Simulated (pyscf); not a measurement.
H₃Si–SiH₂–SiH(SiH₃)–Cl (SMILES [SiH3][SiH2][SiH]([SiH3])Cl) + H₂ (SMILES [H][H]) -> H₃Si–SiH₂–SiH₂–SiH₃ (SMILES [SiH3][SiH2][SiH2][SiH3]) + HCl (SMILES Cl) (four-centre exchange; singlet surface; Cl–Si, H–H broken, H–Si, Cl–H formed). PySCF, gas phase, ωB97X-D3(BJ)/def2-SVP geometries. Energies in kcal/mol from the separated reactants.

```json
[
 {"level": "ωB97X-D3(BJ)/def2-TZVP", "barrier": "47.5", "reaction energy": "+18.9"},
 {"level": "B3LYP-D3(BJ)/def2-TZVP", "barrier": "[?]", "reaction energy": "[?]"},
 {"level": "PBE0-D3(BJ)/def2-TZVP", "barrier": "43.9", "reaction energy": "+16.5"},
 {"level": "M06-2X/def2-TZVP", "barrier": "47.1", "reaction energy": "+18.9"},
 {"level": "ωB97M-D3(BJ)/def2-TZVP", "barrier": "46.2", "reaction energy": "+16.3"},
 {"level": "HF/def2-TZVP", "barrier": "[?]", "reaction energy": "+13.0"}
]
```

Question: Fill in the missing entries.

Answer: 
- B3LYP-D3(BJ)/def2-TZVP, barrier: 46.0
- B3LYP-D3(BJ)/def2-TZVP, reaction energy: +17.4
- HF/def2-TZVP, barrier: 60.9

The functionals in the table span 3.7 kcal/mol in this barrier, from PBE0-D3(BJ) to ωB97X-D3(BJ)/def2-TZVP. At the saddle there is also a short H–Si contact that neither side keeps. One saddle was located; it need not be the lowest between these sides.
